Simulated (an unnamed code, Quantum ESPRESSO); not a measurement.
**Sc3InC (P1, 5 atoms in the cell) computed with different codes at matched settings**

Self-consistent single point.

```xyz
5
Lattice="4.5506 0.0000 0.0000 0.0000 4.5506 0.0000 0.0000 0.0000 4.5506" Properties=species:S:1:pos:R:3 pbc="T T T"
Sc     2.2752    -0.0012     2.2869
Sc    -0.0184     2.2602     2.2615
Sc     2.2710     2.2615    -0.0111
In     0.0089     0.0131     0.0119
C      2.2892     2.2924     2.2768
```

Shared settings, as the unnamed code writes them: kpoints.mp_grid.grid = 3 3 3; scf.occupations.method = gaussian; scf.occupations.width = 0.0037 Ry. Potentials and cutoffs stand in the table.

```json
[
 {"code": "Quantum ESPRESSO", "model": "LDA (PZ), PSlibrary PAW (LDA, semicore) pseudopotentials", "pressure (GPa)": "-7.25", "largest force (eV/Å)": "0.256", "cutoff": "55 Ry"},
 {"code": "unnamed code", "model": "LDA (PW92), PAW files made with PBE", "pressure (GPa)": "-6.29", "largest force (eV/Å)": "0.251", "cutoff": "30.9 Ry"}
]
```

Size of the force on each atom (eV/Å): Sizes of forces hide their directions.

| code | Sc1 | Sc2 | Sc3 | In4 | C5 |
|---|---|---|---|---|---|
| Quantum ESPRESSO | 0.073 | 0.256 | 0.162 | 0.105 | 0.240 |
| unnamed code | 0.072 | 0.251 | 0.160 | 0.105 | 0.234 |

The spread over the programs that give each value: pressure within 0.96 GPa; largest force within 0.005 eV/Å.

The unnamed code's pressure is given at a fixed set of plane waves, as the other plane-wave codes print theirs; with its correction for the finite basis it is -6.24 GPa. The same LDA comes in different parametrisations, which differ slightly.

On the base mesh (4 4 4) the same programs gave: the unnamed code pressure -6.32 GPa; Quantum ESPRESSO pressure -7.28 GPa.

The starting cell comes from a database of computed structures (which also holds hypothetical and non-ambient phases and stackings), without a prior relaxation at this level. Its atoms were displaced at random from the sites of space group no. 221.

Keys are those of the unnamed code.
